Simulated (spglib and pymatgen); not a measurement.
Space group R-3m, hexagonal axes (No. 166); a = b = 3.622 Å, c = 18.700 Å, α = β = 90.00°, γ = 120.00°

| atom | site | symmetry | x | y | z |
|---|---|---|---|---|---|
| K | 3a | -3m | 0.0000 | 0.0000 | 0.0000 |
| Nd | 3b | -3m | 0.0000 | 0.0000 | 0.5000 |
| O | 6c | 3m | 0.0000 | 0.0000 | 0.2310 |

**Question.** Decompose the zone-centre vibrations into irreducible representations and say which are IR or Raman active.

**Answer.** Point group -3m, 4 atoms in the primitive cell, 12 modes. Γ = A1g + Eg + 3A2u + 3Eu. Acoustic: A2u + Eu. IR active: 2A2u + 2Eu. Raman active: A1g + Eg. Silent: none. (Labels as in phonopy's character tables, standard setting.)

Structure: Materials Project mp-754158, relaxed with DFT. By spglib and pymatgen, symprec 0.01 Å.
